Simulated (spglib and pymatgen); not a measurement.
CaZrF6: one structure

```
CELL_PARAMETERS angstrom
      0.00000     4.26835     4.26835
      4.26835     0.00000     4.26835
      4.26835     4.26835     0.00000
ATOMIC_POSITIONS crystal
  Ca 0.50000 0.50000 0.50000
  Zr 0.00000 0.00000 0.00000
  F  0.76381 0.23619 0.23619
  F  0.23619 0.76381 0.76381
  F  0.23619 0.76381 0.23619
  F  0.76381 0.23619 0.76381
  F  0.23619 0.23619 0.76381
  F  0.76381 0.76381 0.23619
```

### Question
Give the reciprocal lattice vectors (with 2π) and the volume of the Brillouin zone.

### Answer
rows in 1/Å:
```
-0.7360   0.7360   0.7360
 0.7360  -0.7360   0.7360
 0.7360   0.7360  -0.7360
```

Zone volume 1.595 Å⁻³.

### Question
Reduce the Γ-centred 8×8×8 Monkhorst–Pack mesh by symmetry and time reversal: how many points are left?

### Answer
29 of 512.

Structure: Materials Project mp-1025456, relaxed with DFT. (spglib and pymatgen; tolerance 0.01 Å.)
